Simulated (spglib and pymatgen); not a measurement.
```cif
data_F12Rb6Tl2
_chemical_formula_sum 'Rb6 Tl2 F12'
_space_group_name_H-M_alt 'I4/mmm'
_space_group_IT_number 139
_space_group_name_Hall '-I 4 2'
_cell_length_a 7.00007
_cell_length_b 7.00007
_cell_length_c 9.80688
_cell_angle_alpha 90.000
_cell_angle_beta 90.000
_cell_angle_gamma 90.000
loop_
_atom_site_label
_atom_site_type_symbol
_atom_site_symmetry_multiplicity
_atom_site_Wyckoff_symbol
_atom_site_fract_x
_atom_site_fract_y
_atom_site_fract_z
_atom_site_occupancy
Rb1 Rb 4 d 0.00000 0.50000 0.25000 1
Rb2 Rb 2 b 0.00000 0.00000 0.50000 1
Tl1 Tl 2 a 0.00000 0.00000 0.00000 1
F1 F 8 i 0.00000 0.30990 0.00000 1
F2 F 4 e 0.00000 0.00000 0.23219 1
```

Task: How many optical modes are there at Γ, of which symmetry, and which show in IR and Raman spectra?

Result: Point group 4/mmm, 10 atoms in the primitive cell, 30 modes. Γ = 2A1g + A2g + 2B1g + B2g + 3Eg + 5A2u + B2u + 6Eu. Acoustic: A2u + Eu. IR active: 4A2u + 5Eu. Raman active: 2A1g + 2B1g + B2g + 3Eg. Silent: A2g + B2u. (Labels as in phonopy's character tables, standard setting.)

Coordinates from mp-7615 of the Materials Project (computed, not measured). Analysis: spglib and pymatgen, 0.01 Å.
